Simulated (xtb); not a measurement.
xtb input:

```bash
xtb mol.xyz --gfn 2 --sp --chrg 0 --uhf 0
```
mol.xyz:
```
2

Na    -0.00000000    -0.00000000    -0.15683307
H      0.00000000     0.00000000     1.72516373
```

**Question.** Which total energy does the run end on?

**Answer.** -0.72041 Eh (GFN2-xTB).
